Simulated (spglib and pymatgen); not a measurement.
Simulated powder pattern, Co Kα, λ = 1.79026 Å (kinematic, ideal powder, no thermal factors, no anomalous dispersion; the 14 strongest lines at most, above 1 %, up to 2θ = 90°):

```csv
2θ (°),I/Imax (%)
25.11,11
36.31,40
38.79,45
42.03,65
42.37,100
44.23,18
54.46,12
62.66,21
65.58,29
70.22,20
70.53,16
82.60,12
83.75,11
87.15,22
```

### Question
Which structure gives this pattern?
A) LuCoGe2, Cmcm (No. 63), a = 4.0179 Å, b = 16.5677 Å, c = 4.0421 Å, α = β = γ = 90.00°
B) Lu2ReC2, Pnma (No. 62), a = 6.4827 Å, b = 4.9893 Å, c = 9.6771 Å, α = β = γ = 90.00°
C) Lu4Ni13C4, Cmmm (No. 65), a = 11.5359 Å, b = 11.8192 Å, c = 3.7800 Å, α = β = γ = 90.00°
D) Lu5Ge3C, P6₃/mcm (No. 193), a = b = 8.2358 Å, c = 6.2773 Å, α = β = 90.00°, γ = 120.00°

### Answer
D, Lu5Ge3C, P6₃/mcm (No. 193), a = b = 8.2358 Å, c = 6.2773 Å, α = β = 90.00°, γ = 120.00°

Other candidates: Lu4Ni13C4, DFT-relaxed, Materials Project mp-865141; LuCoGe2, DFT-relaxed, Materials Project mp-973938; Lu2ReC2, DFT-relaxed, Materials Project mp-1188244.

Structure: Materials Project mp-1105603, relaxed with DFT. By spglib and pymatgen, symprec 0.01 Å.
